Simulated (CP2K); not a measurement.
Band structure of SrAuO2 (P1, 8 atoms in the cell).

```yaml
crystal:
  lattice:
    - [6.13774, 0.00000, 0.00000]
    - [-1.95020, 5.81968, 0.00000]
    - [-0.00116, -0.00161, 3.67160]
  atoms:
    - { symbol: Sr, position: [0.50063, 0.02260, 0.99191] }
    - { symbol: Sr, position: [0.01289, 0.50479, 0.01435] }
    - { symbol: Au, position: [0.00292, 0.99796, 0.51409] }
    - { symbol: Au, position: [0.50713, 0.50055, 0.48735] }
    - { symbol: O, position: [0.68893, 0.28408, 0.47048] }
    - { symbol: O, position: [0.30783, 0.71523, 0.51589] }
    - { symbol: O, position: [0.72707, 0.73102, 0.80805] }
    - { symbol: O, position: [0.25261, 0.24378, 0.19789] }
```

Level of theory: LDA (Pade form), GPW, DZVP-MOLOPT-SR-GTH basis, GTH-PADE potentials (GTH_POTENTIALS) run with CP2K 2026.2.

Settings: CUTOFF = 500 Ry; REL_CUTOFF = 60 Ry; KPOINTS/SCHEME = MONKHORST-PACK 3 3 5; XC_FUNCTIONAL = PADE; Sr/BASIS_SET = DZVP-MOLOPT-SR-GTH-q10; Sr/POTENTIAL = GTH-PADE-q10; Au/BASIS_SET = DZVP-MOLOPT-SR-GTH-q11; Au/POTENTIAL = GTH-PADE-q11; O/BASIS_SET = DZVP-MOLOPT-SR-GTH-q6; O/POTENTIAL = GTH-PADE-q6; METHOD = GPW; EPS_DEFAULT = 1e-10; EXTRAPOLATION = USE_GUESS; NGRIDS = 5.

The starting cell comes from a database of computed structures (which also holds hypothetical and non-ambient phases and stackings), without a prior relaxation at this level. Its atoms were displaced at random from the sites of space group no. 12. Spin-orbit coupling is off. Values carry the incompleteness of an atom-centred basis.

Q: Predict the gap along the standard path and the places of the band edges.

A: The gap along the path is 1.49 eV, from X to a point between Y1 and X; the smallest direct gap on it is 1.57 eV.

Levels in eV from the top of the valence band on the SCF mesh, bands 30 to 34:
| point | 30 | 31 | 32 | 33 | 34 |
|---|---|---|---|---|---|
| Γ | -1.03 | -0.75 | -0.65 | -0.45 | 1.68 |
| Y | -0.96 | -0.65 | -0.54 | -0.36 | 2.03 |
| F | -0.96 | -0.65 | -0.54 | -0.36 | 2.03 |
| H | -0.96 | -0.65 | -0.54 | -0.36 | 2.03 |
| Z | -0.79 | -0.38 | -0.13 | 0.05 | 2.86 |
| I | -0.95 | -0.70 | -0.48 | -0.36 | 2.19 |
| H1 | -0.96 | -0.65 | -0.54 | -0.36 | 2.03 |
| Y1 | -0.96 | -0.65 | -0.54 | -0.36 | 2.03 |
| X | -1.27 | -0.28 | -0.01 | 0.11 | 1.70 |

Higher empty bands are left out: an atom-centred basis made for the valence describes them poorly.
